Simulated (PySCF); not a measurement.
Gas-phase reaction: 2 Al(CH₃)₃ + CH₃ → 2 AlH(CH₃)₂ + C₃H₇ (i-propyl)

Energies from PySCF, thermal terms from the rigid-rotor harmonic-oscillator model, ideal gas at 1 bar. † marks an energy on the PBE0/def2-TZVP geometry and frequencies; other levels use their own. MP2 freezes the core. 6-31G* has spherical d functions here. Open shells (unrestricted): CH₃ (multiplicity 2), C₃H₇ (i-propyl) (multiplicity 2); the rest are closed-shell singlets. Methyl groups turn as free rotors in Al(CH₃)₃, AlH(CH₃)₂. AlH(CH₃)₂: computed as isolated molecules; such fragments, hydroxides, amides, oligomers or adducts are transient or little studied in the gas. MP2 isn't extrapolated to the basis-set limit; its ΔH°(298 K) is 49.2 kJ in def2-SVP and 75.5 kJ in def2-TZVPP. The harmonic model lacks anharmonicity and excited electronic states, which grow with temperature; levels with a mode under 35 cm⁻¹ are left out. Internal rotation in C₃H₇ (i-propyl) is treated as a harmonic vibration of one conformer, which makes the entropy rough.

ΔH° and ΔS° at 298 K: BLYP/def2-TZVP† 56 kJ, 25 J/K; HF/6-31G* 38 kJ, 19 J/K; M06-2X/def2-TZVP† 75 kJ, 25 J/K; MP2/def2-TZVPP† 76 kJ, 25 J/K; PBE/def2-SVP 36 kJ, 24 J/K; PBE/def2-TZVP† 55 kJ, 25 J/K.

**Question.** With the heat capacities included, give log10 K (1 bar) at 600, 1000, 1600, 2000, 2500 K from BLYP/def2-TZVP†, HF/6-31G*, M06-2X/def2-TZVP†, MP2/def2-TZVPP†, PBE/def2-SVP, PBE/def2-TZVP†.

**Answer.** 
| T (K) | BLYP/def2-TZVP† | HF/6-31G* | M06-2X/def2-TZVP† | MP2/def2-TZVPP† | PBE/def2-SVP | PBE/def2-TZVP† |
|---|---|---|---|---|---|---|
| 600 | -3.7 | -2.5 | -5.3 | -5.3 | -2.0 | -3.6 |
| 1000 | -1.8 | -1.2 | -2.7 | -2.8 | -0.8 | -1.7 |
| 1600 | -0.6 | -0.5 | -1.2 | -1.2 | 0.0 | -0.6 |
| 2000 | -0.2 | -0.2 | -0.7 | -0.7 | 0.3 | -0.1 |
| 2500 | 0.2 | 0.1 | -0.2 | -0.2 | 0.5 | 0.2 |
